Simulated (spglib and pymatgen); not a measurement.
```cif
data_Br24Na4Rb8Tl4
_chemical_formula_sum 'Rb8 Na4 Tl4 Br24'
_space_group_name_H-M_alt 'Fm-3m'
_space_group_IT_number 225
_space_group_name_Hall '-F 4 2 3'
_cell_length_a 11.39171
_cell_length_b 11.39171
_cell_length_c 11.39171
_cell_angle_alpha 90.000
_cell_angle_beta 90.000
_cell_angle_gamma 90.000
loop_
_atom_site_label
_atom_site_type_symbol
_atom_site_symmetry_multiplicity
_atom_site_Wyckoff_symbol
_atom_site_fract_x
_atom_site_fract_y
_atom_site_fract_z
_atom_site_occupancy
Rb1 Rb 8 c 0.25000 0.25000 0.25000 1
Na1 Na 4 b 0.50000 0.50000 0.50000 1
Tl1 Tl 4 a 0.00000 0.00000 0.00000 1
Br1 Br 24 e 0.00000 0.00000 0.24406 1
```

Task: With the formal charges Rb +1, Na +1, Tl +3, Br -1, give the electrostatic site potentials and the Ewald energy per formula unit.

Result: Ewald energy -68.13 eV per Rb2NaTlBr6 (-6574 kJ/mol). Potentials: Rb (8c) -6.81 V, Na (4b) -10.69 V, Tl (4a) -20.64 V, Br (24e) 8.34 V (zero of potential: the cell average). This is the point-charge term alone, without repulsion, polarisation or covalency.

The structure is the DFT-relaxed one (GGA, GGA+U or r2SCAN) of Materials Project entry mp-1114011. By spglib and pymatgen, symprec 0.01 Å.
